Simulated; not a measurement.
Space group Cmcm (No. 63); a = 3.712 Å, b = 9.842 Å, c = 3.746 Å, α = β = γ = 90.00°

| atom | site | symmetry | x | y | z |
|---|---|---|---|---|---|
| Si | 4c | m2m | 0.0000 | 0.5792 | 0.2500 |
| Hf | 4c | m2m | 0.0000 | 0.1461 | 0.7500 |

Q: Generate every atomic position in the conventional cell.

A: 8 atoms, in fractional coordinates:

| atom | x | y | z |
|---|---|---|---|
| Si | 0.0000 | 0.4208 | 0.7500 |
| Si | 0.0000 | 0.5792 | 0.2500 |
| Si | 0.5000 | 0.0792 | 0.2500 |
| Si | 0.5000 | 0.9208 | 0.7500 |
| Hf | 0.0000 | 0.1461 | 0.7500 |
| Hf | 0.0000 | 0.8539 | 0.2500 |
| Hf | 0.5000 | 0.3539 | 0.2500 |
| Hf | 0.5000 | 0.6461 | 0.7500 |

Cell and atoms are relaxed ones (PBE, not spin-polarised, no dispersion term). The cell is a decorated prototype, which may or may not be a known phase. By spglib and pymatgen, symprec 0.01 Å.
